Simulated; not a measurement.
Band structure of ZrP2 (P1, 12 atoms in the cell).

```
CELL_PARAMETERS angstrom
      6.50500     0.00000     0.00000
      0.00000     3.51690     0.00000
      0.00000     0.00000     8.75700
ATOMIC_POSITIONS crystal
  Zr 0.29230 0.26080 0.16366
  Zr 0.21853 0.74698 0.66773
  Zr 0.78579 0.24032 0.33879
  Zr 0.72221 0.76080 0.83453
  P  0.90246 0.24453 0.65164
  P  0.58048 0.73850 0.13881
  P  0.40217 0.24427 0.85411
  P  0.09648 0.74667 0.35781
  P  0.90241 0.25791 0.04543
  P  0.60600 0.75523 0.52761
  P  0.38893 0.24546 0.45898
  P  0.10225 0.75853 0.96088
```

Method of the run: LDA (PW92), default PAW files made with PBE (plane waves).

Settings: basis.ecutwfc = 420 eV; kpoints.mp_grid.grid = 4 6 3; hamiltonian.xc = lda; hamiltonian.pseudopotentials = {kind: paw} (the program's default PAW files); scf.occupations.method = cold; scf.occupations.width = 0.05 eV; kpoints.band_path.npoints = 10.

The starting cell comes from a database of published, mostly measured structures (it also holds non-ambient and calculated ones), without a prior relaxation at this level. Its atoms were displaced at random from the sites of space group no. 62.

Levels in eV from the Fermi level, bands 41 to 48:
```tsv
point	41	42	43	44	45	46	47	48
Γ	-1.76	-1.00	-0.71	-0.36	-0.01	0.83	0.91	0.93
X	-1.97	-1.83	-1.80	-1.70	0.61	0.83	1.40	1.65
S	-1.80	-1.73	-1.69	-1.63	1.16	1.19	1.38	1.40
Y	-0.83	-0.78	-0.12	0.04	0.08	0.39	0.70	0.74
Z	-1.38	-1.27	-0.38	-0.09	0.11	0.25	0.80	0.89
U	-1.79	-1.56	-1.37	-1.10	0.94	0.97	1.24	1.36
R	-2.06	-2.01	-1.95	-1.95	1.63	1.66	1.75	1.87
T	-1.00	-0.90	-0.05	0.02	0.17	0.24	0.37	0.45
```

Bands cross the Fermi level along this path, so the cell is metallic at this level.

Keys are those of the program.
